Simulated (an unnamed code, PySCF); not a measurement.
Reaction (SMILES): Cc1cccnc1 + 6 C (CH4) + N (NH3) -> 2 C=C (C2H4) [ethene] + C=N (CH3N) + 3 CC (C2H6) [ethane] + CN (CH5N) [methanamine]
Geometries: B3LYP-D3(BJ)/def2-TZVP minima from the unnamed code. Unstable Hartree-Fock reference: Cc1cccnc1.

Wanted: bond separation energy (0 K, with B3LYP-D3(BJ) harmonic zero-point energies from PySCF), in kcal/mol. Correlated levels leave the core frozen unless marked. Spin-orbit coupling is left out. No relativistic terms. Basis-set limits of correlation are two-point, X^-3; Hartree-Fock from the larger set. [CCSD(T)-MP2]/basis is that difference in the basis named.

```csv
level,program,bond separation energy (kcal/mol)
HF/STO-3G,unnamed code,81.5
HF/cc-pwCVTZ,unnamed code,67.4
RI-HF/cc-pVQZ,unnamed code,67.0
r2SCAN-D3(BJ)/def2-TZVPD,unnamed code + dftd3,83.7
r2SCAN-D4/def2-TZVPD,unnamed code + dftd4,83.8
PBE0/def2-TZVP,unnamed code,78.4
BHLYP-D3(BJ)/def2-TZVPD,unnamed code + dftd3,76.0
LC-wPBE-D4/def2-TZVPD,unnamed code + dftd4,77.4
B2PLYP-D3(BJ)/def2-TZVPD,unnamed code + dftd3,79.7
MP2/cc-pVTZ,unnamed code,85.9
SCS-MP2/aug-cc-pVTZ,unnamed code,77.3
SCS-MP2/cc-pVTZ,unnamed code,77.0
CCSD/6-31G*,unnamed code,72.4
"RI-MP2/CBS(cc-pVTZ,cc-pVQZ)+[CCSD(T)-MP2]/cc-pVDZ",unnamed code,74.9
"RI-MP2/CBS(cc-pVTZ,cc-pVQZ)+[CCSD(T)-MP2]/cc-pVTZ",unnamed code,74.9
```
